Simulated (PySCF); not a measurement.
SMILES CC(C)[SiH2][SiH2]C(F)(F)F (C₄H₁₁F₃Si₂) at its GFN2-xTB optimised geometry (Å):

```
20

C      2.3295    -0.5342    -0.8616
C      1.5762    -1.2729     0.2416
C      2.0018    -0.7509     1.6114
Si    -0.3200    -1.1470    -0.0012
Si    -0.9099     1.1003     0.0000
C     -2.8556     1.1003     0.0000
F     -3.4050     2.3289     0.0000
F     -3.3669     0.4619     1.0776
F     -3.3652     0.4622    -1.0785
H      2.1063     0.5319    -0.8333
H      3.4050    -0.6557    -0.7395
H      2.0561    -0.9156    -1.8429
H      1.8591    -2.3289     0.1867
H      1.7645     0.3074     1.7117
H      3.0758    -0.8685     1.7500
H      1.4976    -1.2929     2.4081
H     -0.9775    -1.9007     1.0776
H     -0.6649    -1.7984    -1.2753
H     -0.6252     1.9384     1.1709
H     -0.6239     1.9268    -1.1783
```

Computed with PBE0/def2-SVP (PySCF). Cells within 0.4 Å of a nucleus heavier than hydrogen are left out (blank, or x).

Map of the HOMO amplitude (bohr^(-3/2)) on the plane z = 0.0 Å; orbital energy -8.28 eV, overall sign arbitrary:

```
|6666666666666666666666666|
|6666666666666666666666666|
|6666666666666666666666666|
|6666666666666666666666666|
|6666666666666666666666666|
|6666666666666666666666666|
|6665577666666666666666666|
|6665xx8655566666666666666|
|6665576544566666666666666|
|666667x335x67766666666666|
|66666xx346x77766666666666|
|6666665567898766666666666|
|6666666678997656666556666|
|6666666678986434676555666|
|66666667788xx201786555666|
|66666667777xx10xx97666666|
|6666666677753235997666666|
|6666666666665457997666666|
|6666666666665567887666666|
|6666666666666666776666666|
|6666666666666666666666666|
|6666666666666666666666666|
|6666666666666666666666666|
|6666666666666666666666666|
|6666666666666666666666666|
```
Scale: ten equal steps from -0.196 (start of '0') to 0.106 (end of '9'), in the order '0123456789'; x runs from -5.50 to 5.50, y from -5.50 (bottom) to 5.50 (top).
